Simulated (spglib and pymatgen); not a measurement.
# CsPb2Cl5: one structure

```cif
data_Cl20Cs4Pb8
_chemical_formula_sum 'Cs4 Pb8 Cl20'
_space_group_name_H-M_alt 'I4/mcm'
_space_group_IT_number 140
_space_group_name_Hall '-I 4 2c'
_cell_length_a 8.15590
_cell_length_b 8.15590
_cell_length_c 14.99516
_cell_angle_alpha 90.000
_cell_angle_beta 90.000
_cell_angle_gamma 90.000
loop_
_atom_site_label
_atom_site_type_symbol
_atom_site_symmetry_multiplicity
_atom_site_Wyckoff_symbol
_atom_site_fract_x
_atom_site_fract_y
_atom_site_fract_z
_atom_site_occupancy
Cs1 Cs 4 a 0.00000 0.00000 0.25000 1
Pb1 Pb 8 h 0.16654 0.33346 0.00000 1
Cl1 Cl 4 c 0.00000 0.00000 0.00000 1
Cl2 Cl 16 l 0.34559 0.15441 0.12359 1
```

**Question.** Which lines does a powder of this crystal give with Cu Kα radiation (λ = 1.54184 Å)?

**Answer.** Simulated powder pattern, Cu Kα, λ = 1.54184 Å (kinematic, ideal powder, no thermal factors, no anomalous dispersion; the 30 strongest lines at most, above 1 %, up to 2θ = 90°):

| 2θ (°) | I/Imax (%) | hkl |
|---|---|---|
| 11.80 | 74 | (002) |
| 19.42 | 38 | (112) |
| 23.73 | 28 | (004) |
| 24.85 | 49 | (202) |
| 25.13 | 54 | (211) |
| 30.34 | 100 | (213) |
| 31.01 | 13 | (220) |
| 34.78 | 48 | (310) |
| 38.88 | 52 | (215) |
| 39.42 | 10 | (224) |
| 42.42 | 12 | (206) |
| 42.55 | 24 | (314) |
| 46.14 | 10.0 | (402) |
| 46.30 | 14 | (411) |
| 47.28 | 7.2 | (330) |
| 48.57 | 12 | (008) |
| 48.91 | 24 | (332) |
| 49.34 | 11 | (217) |
| 49.56 | 23 | (413) |
| 50.01 | 7.6 | (420) |
| 55.66 | 16 | (415) |
| 60.79 | 12 | (336) |
| 61.12 | 18 | (318) |
| 64.26 | 13 | (523) |
| 69.10 | 7.7 | (600) |
| 69.53 | 10 | (525) |
| 72.07 | 7.1 | (534) |
| 74.28 | 7.5 | (2 1 11) |
| 77.30 | 6.6 | (543) |
| 88.95 | 8.4 | (608) |

Structure: Materials Project mp-984872, relaxed with DFT. Analysis: spglib and pymatgen, 0.01 Å.
